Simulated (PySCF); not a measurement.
Gas-phase reaction: GeO2 + 2 Cl = GeCl2 + O2

Method: PySCF energies plus ideal-gas RRHO corrections (1 bar). † marks an energy on the PBE0/def2-TZVP geometry and frequencies; other levels use their own. MP2 and CCSD(T) freeze the core. Open shells (unrestricted): Cl (multiplicity 2, electronic degeneracy 6), O2 (multiplicity 3); the rest are closed-shell singlets. Spin-orbit splitting is ignored; it lowers the true energy and changes the entropy of Cl. B3LYP is the form with VWN-RPA correlation. Ge: all electrons, no relativistic terms. GeO2: computed as isolated molecules; such fragments, hydroxides, amides, oligomers or adducts are transient or little studied in the gas. MP2 isn't extrapolated to the basis-set limit; its ΔH°(298 K) is -282.7 kJ in def2-SVP and -280.2 kJ in def2-TZVPP. CCSD(T) isn't extrapolated to the basis-set limit; its ΔH°(298 K) is -312.6 kJ in def2-SVP and -305.0 kJ in def2-TZVPP. The harmonic model lacks anharmonicity and excited electronic states, which grow with temperature; levels with a mode under 35 cm⁻¹ are left out. Warning, large T1 diagnostic: GeO2 (CCSD(T)/def2-TZVPP†).

| level | ΔE electronic, kJ | ΔH°(298 K), kJ | ΔS°(298 K), J/K | ΔG°(2000 K), kJ |
|---|---|---|---|---|
| B3LYP/def2-TZVP† | -355 | -356 | -81 | -177 |
| BLYP/def2-TZVP† | -336 | -337 | -81 | -159 |
| CCSD(T)/def2-TZVPP† | -304 | -305 | -81 | -126 |
| HF/def2-TZVP† | -338 | -339 | -81 | -160 |
| M06-2X/def2-TZVP† | -366 | -367 | -81 | -188 |
| MP2/def2-TZVPP† | -279 | -280 | -81 | -101 |
| PBE/def2-SVP | -409 | -410 | -81 | -230 |
| PBE0/def2-SVP† | -419 | -420 | -81 | -241 |
| PBE0/def2-TZVP | -387 | -388 | -81 | -209 |
| r2SCAN/def2-TZVP† | -372 | -373 | -81 | -194 |
ΔH° is lowest at PBE0/def2-SVP† and highest at MP2/def2-TZVPP†. No reference value is set beside these.
